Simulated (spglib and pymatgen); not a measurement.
Space group I4/mmm (No. 139); a = b = 4.0418 Å, c = 14.8193 Å, α = β = γ = 90.00°

```json
[
 {"atom": "Cs", "site": "2a", "symmetry": "4/mmm", "x": "0.0000", "y": "0.0000", "z": "0.0000"},
 {"atom": "As", "site": "4e", "symmetry": "4mm", "x": "0.0000", "y": "0.0000", "z": "0.3431"},
 {"atom": "Ir", "site": "4d", "symmetry": "-4m2", "x": "0.0000", "y": "0.5000", "z": "0.2500"}
]
```

Question: What layers does a cut along (101) meet, and what is the surface unit cell?

Answer: Surface mesh 4.042 Å × 7.942 Å, angle 104.7°, area 31.04 Å². The stacking repeats (up to a lateral shift) every 3.899 Å. Layers (atoms within 0.1 Å grouped), per mesh:

| layer | height (Å) | atoms | gap to next (Å) |
|---|---|---|---|
| 1 | 0.00 | As | 0.36 |
| 2 | 0.36 | Ir | 0.97 |
| 3 | 1.34 | Cs | 0.97 |
| 4 | 2.31 | Ir | 0.36 |
| 5 | 2.68 | As | 1.22 |

Structure: Materials Project mp-1206348, relaxed with DFT. Analysis: spglib and pymatgen, 0.01 Å.
